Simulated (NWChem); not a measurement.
|  | SMILES | formula | geometry optimised at |
|---|---|---|---|
| A | [Si@H]1([SiH2]CO1)Cl | CH5ClOSi2 | B3LYP/6-31G* (spherical d) |
| B | [CuH]<-[N]#CC | C2H4CuN | PBE0/def2-SVP |
| C | O=[CH][GeH]([Cl])[Cl] | CH2Cl2GeO | PBE-D3(BJ)/def2-SVP |
| D | C#C/C=C/C#C | C6H4 | PBE-D3(BJ)/def2-SVP |

Q: Rank by dipole moment, lowest first, as NWChem gives it at M06-L/def2-SVP. Flexible species stand in one conformer each, which need not be the lowest.

A: D (0.00 D), C (0.49 D), A (2.48 D), B (8.19 D)
